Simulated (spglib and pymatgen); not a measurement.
KBP₂PbO₈: monoclinic, a = 10.0652 Å, b = 10.1976 Å, c = 8.7731 Å, α = 90.00°, β = 123.06°, γ = 90.00°.

Question: Give the spacings of the planes (221) and (2 -1 3) and the angle between them.

Answer: d(221) = 2.596 Å, d(2 -1 3) = 1.720 Å, angle between normals 43.3°; both lie in the zone [7 -4 -6].

Question: Compute d for (3 -1 0) and (3 3 -1) and their interplanar angle.

Answer: d(3 -1 0) = 2.711 Å, d(3 3 -1) = 2.365 Å, angle between normals 62.8°; both lie in the zone [1 3 12].

Question: Give the spacings of the planes (2 -1 2) and (032) and the angle between them.

Answer: d(2 -1 2) = 2.181 Å, d(032) = 2.496 Å, angle between normals 64.1°; both lie in the zone [-4 -2 3].

Structure: Materials Project mp-1223679, relaxed with DFT. Worked out with spglib and pymatgen to 0.01 Å.
